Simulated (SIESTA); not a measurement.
Input and output of a relaxation of cell and atoms for MgO (P1, 2 atoms in the cell) (SIESTA).

Method of the run: GGA PBE, numerical atomic orbitals DZP, PseudoDojo PBE standard norm-conserving potentials (rewritten from UPF to PSML) run with SIESTA.

```
MgO
1.0
    0.00000     2.09700     2.09700
    2.09700     0.00000     2.09700
    2.09700     2.09700     0.00000
Mg O
1 1
Direct
  0.00189   0.99238   0.00679
  0.49811   0.50762   0.49321
```

Reference input (self-consistent single point, DFT, GGA PBE, numerical atomic orbitals DZP, PseudoDojo PBE standard norm-conserving potentials (rewritten from UPF to PSML)): XC.functional = GGA; XC.authors = PBE; potentials = PseudoDojo PBE standard; PAO.BasisSize = DZP; PAO.EnergyShift = 0.01 Ry; MeshCutoff = 400 Ry; kgrid.MonkhorstPack = 11 11 11; OccupationFunction = FD; ElectronicTemperature = 10 K; MaxSCFIterations = 150; SCF.Mixer.Method = Broyden; SCF.Mixer.Weight = 0.2. This run's input differs from it in these lines:

```diff
@@ -41,2 +41,7 @@
 Diag.ParallelOverK           true
+MD.TypeOfRun                 FIRE
+MD.Steps                     40
+MD.MaxForceTol               0.02 eV/Ang
+MD.VariableCell              true
+MD.MaxStressTol              0.05 GPa
 WriteForces                  true
```

Output, abridged:

```
        iscf     Eharris(eV)        E_KS(eV)     FreeEng(eV)     dDmax    Ef(eV) dHmax(eV)
   scf:    1    -2059.886939    -2066.913764    -2066.913764  1.271556 -7.335433  7.263114
   scf:    2    -2068.707216    -2067.917819    -2067.917819  0.163773 -7.961520  3.499623
   scf:    3    -2068.330127    -2068.230703    -2068.230703  0.175390 -5.622338  1.347319
   scf:    4    -2068.240083    -2068.237137    -2068.237137  0.030639 -3.082420  0.200938
   scf:    5    -2068.238384    -2068.238106    -2068.238106  0.014594 -3.175134  0.010613
   [... 3 lines left out ...]
   scf:    9    -2068.238116    -2068.238116    -2068.238116  0.000083 -3.172066  0.000696
   scf:   10    -2068.238116    -2068.238116    -2068.238116  0.000028 -3.172003  0.000370
   scf:   11    -2068.238116    -2068.238116    -2068.238116  0.000017 -3.171906  0.000238
   scf:   12    -2068.238116    -2068.238116    -2068.238116  0.000009 -3.171848  0.000156
SCF Convergence by DM+H criterion
max |DM_out - DM_in|         :     0.0000093545
max |H_out - H_in|      (eV) :     0.0001564582
SCF cycle converged after 12 iterations

Using DM_out to compute the final energy and forces

siesta: E_KS(eV) =            -2068.2381

siesta: E_KS - E_eggbox =     -2068.2381

siesta: Atomic forces (eV/Ang):
     1    0.031270   -0.321500    0.210746
   [... lines left out ...]
siesta: Pressure (static):         69.23705543  kBar
siesta: Pressure (total):         69.23705543  kBar
No target stress found, assuming hydrostatic MD.TargetPressure.
Target stress (kBar)
outcell: Cell volume (Ang**3)        :     19.1960
        iscf     Eharris(eV)        E_KS(eV)     FreeEng(eV)     dDmax    Ef(eV) dHmax(eV)
siesta: Pressure (static):         -1.95872612  kBar
siesta: Pressure (total):         -1.95872612  kBar
outcell: Cell volume (Ang**3)        :     19.1960
siesta: FreeEng =     -2068.260952
   [... lines left out ...]
siesta:          -0.00122254         -0.00140039  eV/Ang**3
siesta:          -1.95872612         -2.24367090  kBar

mulliken: Atomic and Orbital Populations:

Species: Mg
Atom  Qatom  Qorb
               2s      3s      3s      2py     2pz     2px     3py     3pz
               3px
   1  9.094   1.979   0.846  -0.290   2.025   2.025   2.025   0.162   0.162
              0.162

Species: O
Atom  Qatom  Qorb
               2s      2s      2py     2pz     2px     2py     2pz     2px
               3Pdxy   3Pdyz   3Pdz2   3Pdxz   3Pdx2-y2
   2  6.906   1.672   0.032   2.090   2.090   2.090  -0.361  -0.361  -0.361
              0.003   0.003   0.004   0.003   0.004

mulliken: Qtot =       16.000

Mulliken Atomic Populations:
Atom #   charge [q] valence [e]  Species
     1     0.905589    9.094411  Mg
     2    -0.905589    6.905589  O
 Total    -0.000000
```

The relaxation ended unconverged. 

The starting cell comes from a database of computed structures (which also holds hypothetical and non-ambient phases and stackings), without a prior relaxation at this level. Its atoms were displaced at random from the sites of space group no. 225. Values carry the incompleteness of an atom-centred basis.

Cost on one core of a shared machine: roughly 7 min.
